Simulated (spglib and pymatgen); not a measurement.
Space group I4/mmm (No. 139); a = b = 8.883 Å, c = 5.196 Å, α = β = γ = 90.00°

```tsv
atom	site	symmetry	x	y	z
Nd	2a	4/mmm	0.0000	0.0000	0.0000
Mn	8f	..2/m	0.2500	0.2500	0.2500
Al	8i	m2m.	0.0000	0.3403	0.0000
Al	8j	m2m.	0.0000	0.2274	0.5000
```

Q: Decompose the zone-centre vibrations into irreducible representations and say which are IR or Raman active.

A: Point group 4/mmm, 13 atoms in the primitive cell, 39 modes. Γ = 2A1g + 2A2g + 2B1g + 2B2g + 2Eg + A1u + 5A2u + 2B1u + 3B2u + 8Eu. Acoustic: A2u + Eu. IR active: 4A2u + 7Eu. Raman active: 2A1g + 2B1g + 2B2g + 2Eg. Silent: 2A2g + A1u + 2B1u + 3B2u. (Labels as in phonopy's character tables, standard setting.)

Coordinates from mp-1104134 of the Materials Project (computed, not measured). Analysis: spglib and pymatgen, 0.01 Å.
